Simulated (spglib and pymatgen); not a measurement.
```yaml
crystal:
  lattice:
    - [4.17407, 0.00000, 0.00000]
    - [0.00000, 4.17407, 0.00000]
    - [0.00000, 0.00000, 5.90090]
  atoms:
    - { symbol: Sr, position: [0.00000, 0.00000, 0.00000] }
    - { symbol: Ca, position: [0.50000, 0.50000, 0.50000] }
    - { symbol: S, position: [0.00000, 0.00000, 0.50000] }
    - { symbol: S, position: [0.50000, 0.50000, 0.00000] }
```

Task: Give the reciprocal lattice vectors (with 2π) and the volume of the Brillouin zone.

Result: rows in 1/Å:
```
1.5053  0.0000  0.0000
0.0000  1.5053  0.0000
0.0000  0.0000  1.0648
```

Zone volume 2.413 Å⁻³.

Task: Reduce the Γ-centred 6×6×4 Monkhorst–Pack mesh by symmetry and time reversal: how many points are left?

Result: 30 of 144.

Coordinates from mp-1218330 of the Materials Project (computed, not measured). Analysis: spglib and pymatgen, 0.01 Å.
